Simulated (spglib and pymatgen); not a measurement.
Simulated powder pattern, Cu Kα1, λ = 1.54056 Å (kinematic, ideal powder, no thermal factors, no anomalous dispersion; the 14 strongest lines at most, above 1 %, up to 2θ = 90°):

| 2θ (°) | I/Imax (%) |
|---|---|
| 15.68 | 52 |
| 21.29 | 86 |
| 23.16 | 65 |
| 26.35 | 46 |
| 31.66 | 52 |
| 34.28 | 100 |
| 39.59 | 50 |
| 40.69 | 60 |
| 44.40 | 20 |
| 44.77 | 18 |
| 52.45 | 15 |
| 54.23 | 20 |
| 56.41 | 16 |
| 69.95 | 18 |

### Question
To which candidate does the pattern belong?
A. SrICl, Pnma (No. 62), a = 8.4484 Å, b = 4.5390 Å, c = 10.3418 Å, α = β = γ = 90.00°
B. KSr2Cl5, P2₁/c (No. 14), a = 8.8608 Å, b = 7.8863 Å, c = 12.7253 Å, α = γ = 90.00°, β = 90.09°
C. RbSrCl3, R-3, hexagonal axes (No. 148), a = b = 7.6748 Å, c = 21.4191 Å, α = β = 90.00°, γ = 120.00°
D. Rb3Ca2Cl7, I4/mmm (No. 139), a = b = 5.3565 Å, c = 27.1766 Å, α = β = γ = 90.00°

### Answer
C, RbSrCl3, R-3, hexagonal axes (No. 148), a = b = 7.6748 Å, c = 21.4191 Å, α = β = 90.00°, γ = 120.00°

Other candidates: SrICl, DFT-relaxed, Materials Project mp-1208666; Rb3Ca2Cl7, DFT-relaxed, Materials Project mp-1209277; KSr2Cl5, DFT-relaxed, Materials Project mp-1211382.

The structure is the DFT-relaxed one (GGA, GGA+U or r2SCAN) of Materials Project entry mp-998755. (spglib and pymatgen; tolerance 0.01 Å.)
